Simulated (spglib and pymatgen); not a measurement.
The cell below is in an arbitrary setting: basis, origin, orientation and order of atoms are not standard.

```xyz
36
Lattice="5.4546 7.9485 6.5952 7.4829 -1.7806 11.2008 11.6955 1.4815 9.2276" Properties=species:S:1:pos:R:3 pbc="T T T"
Cr    11.5166     6.0988    12.3381
Cr    14.2358     6.2678    17.5073
Cr     7.5751     2.9294     8.4394
Cr    12.3388     0.9798    14.4709
F      7.4064     2.0214    10.1701
F      4.7669    -0.5264     6.4138
F      9.6449    -0.0104    11.4219
F     10.0350     5.0797    11.5711
F     13.4195     4.5593    17.0209
F     11.2645     5.1690    14.0198
F     12.9594     7.1689    13.0921
F     12.7698     4.8458    11.5891
F     15.0576     5.3975    19.0711
F     11.4751    -0.6904    13.9612
F     11.4798     1.9593    10.0883
F     15.0483     4.7166    13.6656
F     11.5169     1.8501    12.9071
F      9.0566     3.9485     9.2063
F     13.1550     2.6883    14.9573
F     19.1682     5.2262    21.8082
F     13.5032     7.0726    15.9207
F      6.1322     1.8593     7.6853
F      5.5885     1.9556     4.8568
F     18.0172     5.6640    18.4159
F     15.3100     2.0786    17.9585
F     13.8527     0.6020    13.3215
F      8.8701     1.6061     7.7685
F     15.7388     5.7932    16.3394
Na    13.4372     2.7913    12.0191
Na    15.0489    -0.5111    16.7432
Na    17.3499     7.7185    17.9859
Na     6.0711    -0.1898     8.6399
Sr     9.5204     2.5746    11.4478
Sr     9.5712     6.4536     9.3297
Sr    15.3151     7.1840    14.1641
Sr    15.4720     3.3258    15.8409
```

Task: Find the space group, the conventional cell and the occupied Wyckoff positions.

Result: Monoclinic, point group 2/m, Pearson symbol mP36; the primitive cell holds 36 atoms. Sites, in one of the equivalent choices of origin:

Space group P2₁/c (No. 14); a = 5.6816 Å, b = 9.3648 Å, c = 9.8449 Å, α = γ = 90.00°, β = 93.70°

| atom | site | symmetry | x | y | z |
|---|---|---|---|---|---|
| Na | 4e | 1 | 0.2774 | 0.5471 | 0.1024 |
| Sr | 4e | 1 | 0.2349 | 0.3270 | 0.4906 |
| Cr | 4e | 1 | 0.2314 | 0.9181 | 0.2642 |
| F | 4e | 1 | 0.0011 | 0.5250 | 0.3514 |
| F | 4e | 1 | 0.5267 | 0.3170 | 0.1263 |
| F | 4e | 1 | 0.3200 | 0.0877 | 0.3742 |
| F | 4e | 1 | 0.5334 | 0.4714 | 0.3631 |
| F | 4e | 1 | 0.1359 | 0.7590 | 0.1499 |
| F | 4e | 1 | 0.0046 | 0.3717 | 0.1077 |

Coordinates from mp-17259 of the Materials Project (computed, not measured). Worked out with spglib and pymatgen to 0.01 Å.
